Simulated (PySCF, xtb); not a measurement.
C3H3BrF2, SMILES C/C(F)=C(\F)Br.

GFN2-xTB run with xtb 6.7.1 at its own geometry gives an orbital gap of 4.31 eV and a dipole moment of 3.56 D.

Geometry optimised at B3LYP-D3(BJ)/def2-SVP.

What does PySCF with PBE/def2-TZVP give? (The exact figures need the calculation; the answer reports its results.)

gap 4.63 eV (levels -5.79 and -1.15 eV), dipole 1.64 D.
